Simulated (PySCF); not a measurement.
Gas-phase reaction: Si(NH2)4 + 4 H2SiNH = 5 SiH4 + 4 N2

Energies from PySCF (xtb for GFN2), thermal terms from the rigid-rotor harmonic-oscillator model, ideal gas at 1 bar. † marks an energy on the PBE0/def2-TZVP geometry and frequencies; other levels use their own. 6-31G* has spherical d functions here. All species are closed-shell singlets. B3LYP is the form with VWN-RPA correlation. Si(NH2)4, H2SiNH: computed as isolated molecules; such fragments, hydroxides, amides, oligomers or adducts are transient or little studied in the gas. The harmonic model lacks anharmonicity and excited electronic states, which grow with temperature; levels with a mode under 35 cm⁻¹ are left out. Internal rotation in Si(NH2)4 is treated as a harmonic vibration of one conformer, which makes the entropy rough.

ΔH° and ΔS° at 298 K: B3LYP/6-31G* -325 kJ, 473 J/K; GFN2-xTB 803 kJ, 450 J/K; HF/def2-TZVP† -507 kJ, 471 J/K; PBE/def2-SVP -191 kJ, 466 J/K; PBE/def2-TZVP† -90 kJ, 471 J/K.

Q: With the heat capacities included, give log10 K (1 bar) at 500, 600, 1000, 1800, 2500 K from B3LYP/6-31G*, GFN2-xTB, HF/def2-TZVP†, PBE/def2-SVP, PBE/def2-TZVP†.

A: 
| T (K) | B3LYP/6-31G* | GFN2-xTB | HF/def2-TZVP† | PBE/def2-SVP | PBE/def2-TZVP† |
|---|---|---|---|---|---|
| 500 | 58.5 | -60.5 | 77.4 | 44.1 | 33.8 |
| 600 | 52.7 | -46.6 | 68.4 | 40.7 | 32.1 |
| 1000 | 40.9 | -19.0 | 50.3 | 33.5 | 28.5 |
| 1800 | 32.7 | -0.9 | 37.8 | 28.4 | 25.7 |
| 2500 | 29.6 | 5.2 | 33.3 | 26.4 | 24.6 |
